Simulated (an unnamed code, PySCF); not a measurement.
Species: CH₃Si, net charge -1, singlet state. SMILES: [CH-]=[SiH2]
Coordinates optimised at B3LYP-D3(BJ)/def2-TZVP (unnamed code):
```xyz
5

C     -1.2522     0.0856    -0.0446
Si     0.4616     0.0157     0.0153
H     -1.7247    -0.9109    -0.0361
H      1.5021    -1.0964     0.0780
H      1.2737     1.2742     0.0118
```
Charge -1, spin multiplicity 1.

Unscaled harmonic wavenumbers (cm⁻¹) in rising order, each level at the stationary point that it reaches from this structure (no distance between atoms moves by over 0.3 Å); the order of modes can differ between levels, and a negative number is imaginary. B3LYP-D3(BJ)/def2-TZVP (PySCF, at the structure above): 365, 515, 754, 800, 953, 1005, 1945, 2117, 2976.

HF/3-21G (unnamed code): 181, 601, 816, 917, 991, 1058, 2077, 2196, 3050. Zero-point energy 17.0 against 16.3 kcal/mol; where all levels lie over 400 cm⁻¹, the wavenumbers are on average 1.077 times those of B3LYP-D3(BJ)/def2-TZVP.

B3LYP/6-31G* (unnamed code): 364, 553, 766, 831, 950, 1028, 1922, 2119, 2952. Zero-point energy 16.4 against 16.3 kcal/mol; where all levels lie over 400 cm⁻¹, the wavenumbers are on average 1.016 times those of B3LYP-D3(BJ)/def2-TZVP.
